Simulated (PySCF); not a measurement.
Gas-phase reaction: 3 SnH₂Cl₂ = 2 SnHCl₃ + SnH₄

Energies from PySCF, thermal terms from the rigid-rotor harmonic-oscillator model, ideal gas at 1 bar. † marks an energy on the PBE0/def2-TZVP geometry and frequencies. MP2 freezes the core. All species are closed-shell singlets. B3LYP is the form with VWN-RPA correlation. Sn: scalar-relativistic def2 core potential, no spin-orbit coupling. SnH₂Cl₂, SnHCl₃: computed as isolated molecules; such fragments, hydroxides, amides, oligomers or adducts are transient or little studied in the gas. MP2 isn't extrapolated to the basis-set limit.

B3LYP/def2-TZVP† gives ΔH°(298 K) = 14 kJ.

Q: What do PBE0/def2-SVP†, ωB97X-V/def2-TZVP†, MP2/def2-SVP† give?

A: PBE0/def2-SVP†: 10 kJ; ωB97X-V/def2-TZVP†: 11 kJ; MP2/def2-SVP†: 2 kJ. For scale, ΔH°(298 K) is 14 kJ at this level, 9 kJ at ωB97M-V/def2-TZVP†, and runs from -1 to 20 kJ over the 18 levels computed.
